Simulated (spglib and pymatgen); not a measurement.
## HoSiPt2: a form to analyse

Space group Pnma (No. 62); a = 7.2631 Å, b = 6.9192 Å, c = 5.4912 Å, α = 90.00°, β = 90.00°, γ = 90.00°

```json
[
 {"atom": "Ho", "site": "4c", "symmetry": ".m.", "x": "0.0261", "y": "0.2500", "z": "0.1373"},
 {"atom": "Si", "site": "4c", "symmetry": ".m.", "x": "0.1211", "y": "0.7500", "z": "0.3638"},
 {"atom": "Pt", "site": "8d", "symmetry": "1", "x": "0.1815", "y": "0.0506", "z": "0.5909"}
]
```

Task: Compute the powder pattern for Mo Kα radiation (λ = 0.71073 Å).

Result: Simulated powder pattern, Mo Kα, λ = 0.71073 Å (kinematic, ideal powder, no thermal factors, no anomalous dispersion; the 30 strongest lines at most, above 1 %, up to 2θ = 45°):

```
2θ (°)  I/Imax (%)          hkl
------  ----------  -----------
11.02           15        (111)
12.69           19        (210)
14.72           51        (211)
15.04           76        (121)
15.91           89        (102)
16.31          100        (220)
16.98           71        (112)
17.94           43        (221)
18.46           99        (301)
19.24           38        (031)
19.85           58        (122)
20.06           67        (131)
21.03           18        (230)
21.96           15        (321)
23.71           13        (040)
23.79           23        (401)
25.11           15        (203)
25.54           13  (322)+(420)
27.83           28        (223)
28.70           24        (033)
28.85           79  (332)+(430)
30.00           14        (004)
31.25           18        (151)
31.70           23        (521)
32.00           22        (403)
32.80           14        (251)
33.92           21        (152)
34.34           31  (522)+(224)
39.32           13        (253)
44.36           16  (552)+(254)
```

Structure: Materials Project mp-1190095, relaxed with DFT. By spglib and pymatgen, symprec 0.01 Å.
